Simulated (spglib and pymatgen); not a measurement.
Simulated powder pattern, Co Kα, λ = 1.79026 Å (kinematic, ideal powder, no thermal factors, no anomalous dispersion; the 14 strongest lines at most, above 1 %, up to 2θ = 90°):

| 2θ (°) | I/Imax (%) |
|---|---|
| 22.37 | 25 |
| 25.88 | 7.6 |
| 36.93 | 100 |
| 43.60 | 15 |
| 53.22 | 32 |
| 58.43 | 6.7 |
| 60.11 | 2.8 |
| 66.54 | 39 |
| 71.17 | 5.4 |
| 78.61 | 20 |
| 82.98 | 5.7 |
| 84.43 | 1.3 |

Which structure gives this pattern?
A) Sr2TaCrO6, Fm-3m (No. 225), a = b = c = 7.9935 Å, α = β = γ = 90.00°
B) Sr2CrOsO6, Fm-3m (No. 225), a = b = c = 7.9226 Å, α = β = γ = 90.00°
C) Sr2TaMnO6, Fm-3m (No. 225), a = b = c = 8.0350 Å, α = β = γ = 90.00°
D) Sr2CrReO6, Fm-3m (No. 225), a = b = c = 7.9302 Å, α = β = γ = 90.00°

A, Sr2TaCrO6, Fm-3m (No. 225), a = b = c = 7.9935 Å, α = β = γ = 90.00°

Other candidates: Sr2CrOsO6, DFT-relaxed, Materials Project mp-1205582; Sr2TaMnO6, DFT-relaxed, Materials Project mp-1218683; Sr2CrReO6, DFT-relaxed, Materials Project mp-1205958.

Structure: Materials Project mp-31624, relaxed with DFT. Worked out with spglib and pymatgen to 0.01 Å.
